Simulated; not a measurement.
Worked example: self-consistent single point of LiH (Fm-3m, 2 atoms in the cell) in the unnamed code.

Method of the run: PBE (plane waves, PAW; the unnamed code).

```yaml
crystal:
  lattice:
    - [0.00000, 1.98914, 1.98914]
    - [1.98914, 0.00000, 1.98914]
    - [1.98914, 1.98914, 0.00000]
  atoms:
    - { symbol: Li, position: [0.00000, 0.00000, 0.00000] }
    - { symbol: H, position: [0.50000, 0.50000, 0.50000] }
```

Reference input (self-consistent single point, DFT, PBE0, plane waves, default PAW files made with PBE): basis.ecutwfc = 420 eV; kpoints.mp_grid.grid = 7 7 7; hamiltonian.xc = pbe0; hamiltonian.pseudopotentials = {kind: paw} (the program's default PAW files); scf.occupations.method = fermi_dirac; scf.occupations.width = 0.02 eV. This run's input differs from it in these lines:

Input for the unnamed code:
```diff
@@ -13,3 +13,3 @@
 hamiltonian:
-  xc: pbe0
+  xc: pbe
   pseudopotentials: { kind: paw }
```

Output, abridged:

```
SCF iter   1: F=—  HF=-221.390719 eV  |F-HF|=—  |Δ(HF+E_count)|=         —  Δρ=9.41e-4  dr2=6.15e-5  ethr=1.77e-3  ⟨swp⟩=5.2  Hψ=975  notcnv=0
all-band conjugate gradients solve this SCF's bands
preconditioner: auto → none
SCF iter   2: F=—  HF=-221.390773 eV  |F-HF|=—  |Δ(HF+E_count)|=   5.36e-5  Δρ=4.22e-4  dr2=1.16e-5  ethr=1.54e-6  ⟨swp⟩=1.9  Hψ=298  notcnv=0
   [... lines left out ...]
SCF iter   4: F=-221.390798 eV  HF=-221.390798 eV  |F-HF|=2.71e-9  |Δ(HF+E_count)|=   6.08e-7  Δρ=7.11e-6  dr2=5.18e-9  ethr=8.02e-9  ⟨swp⟩=2.0  Hψ=140  notcnv=0
iter 5 did not close the SCF: its close was put off for the readings that it lacked (scf_convergence_deferred on its scf_iter line)
SCF iter   5: F=-221.390798 eV  HF=-221.390798 eV  |F-HF|=5.07e-11  |Δ(HF+E_count)|=   1.49e-9  Δρ=5.65e-7  dr2=2.37e-11  ethr=1.29e-10  ⟨swp⟩=1.9  Hψ=152  notcnv=0
SCF iter   6: F=-221.390798 eV  HF=-221.390798 eV  |F-HF|=2.56e-13  |Δ(HF+E_count)|=  5.81e-11  Δρ=7.60e-8  dr2=7.90e-13  ethr=1.00e-12  ⟨swp⟩=1.0  Hψ=320  notcnv=0
SCF 1 converged in 6 iterations: F = -221.390798 eV  dr2 = 7.90e-13
Free energy (F): -221.390798 eV
Internal energy: -221.390798 eV  (E = F + TS)
E sigma→0 (E₀):  -221.390798 eV
Fermi energy:    2.468844 eV
--- Forces (eV/Å), atoms counted from 1 ---
  atom   1  Li    -0.00000000    -0.00000000    -0.00000000
  atom   2  H      0.00000000     0.00000000    -0.00000000
--- Stress (GPa, compression-positive) ---
        0.820827       0.000000      -0.000000
       -0.000000       0.820827       0.000000
       -0.000000       0.000000       0.820827
  P = ⅓ Tr σ = 0.8208 GPa (8.208 kbar)
  The stress holds the Pulay correction. Without it, at fixed plane waves, as pw.x and ABINIT print it: P = 0.6935 GPa
```

The run converged in 6 iterations. Against the reference run the pressure goes from 0.37 to 0.82 GPa and the gap on the mesh goes from 5.199 to 3.477 eV. The full log also holds: “iter 4 did not close the SCF: its close was put off for the readings that it lacked (scf_convergence_deferred on its scf_iter line)”. The full log also holds: “iter 5 did not close the SCF: its close was put off for the readings that it lacked (scf_convergence_deferred on its scf_iter line)”.

The starting cell comes from a database of computed structures (which also holds hypothetical and non-ambient phases and stackings), without a prior relaxation at this level. Its lattice was rescaled by a random factor within 2.5 % of one. The unnamed code's pressure includes its estimate of the finite-basis (Pulay) stress.
